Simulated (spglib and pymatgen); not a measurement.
Film: SrPd, Cmcm (No. 63), a = 4.2523 Å, b = 11.3394 Å, c = 4.5218 Å, α = β = γ = 90.00°.

Substrate: Cu, Fm-3m (No. 225), a = b = c = 3.5774 Å, α = β = γ = 90.00°; face (111).

How well do low-index faces of SrPd match Cu (111)? Give a small common cell within about 3 % in length and 1 % in angle.

This is not unique; one that fits is lattice matching after Zur and McGill, cells up to 250 Å², about 3 % in length and 1 % in angle, strain as put on the film; geometry alone, chemistry at the interface ignored.

```
film face  film meshes  substrate meshes  area (Å²)  side 1 (Å)  side 2 (Å)  angle (°)  strain 1 (%)  strain 2 (%)
---------  -----------  ----------------  ---------  ----------  ----------  ---------  ------------  ------------
(100)                3                28      155.2       11.59       13.39       90.0          +2.2          -1.3
(010)                4                14       77.6        4.38       17.71       90.0          +3.0          -2.1
(001)                4                18       99.8        4.38       22.77       90.0          +3.0          +0.4
(110)                8                39      216.1        7.59       28.51       87.5          +0.4          -1.7
```

Cu: Structure: Materials Project mp-30, relaxed with DFT.

Structure: Materials Project mp-999143, relaxed with DFT. Analysis: spglib and pymatgen, 0.01 Å.
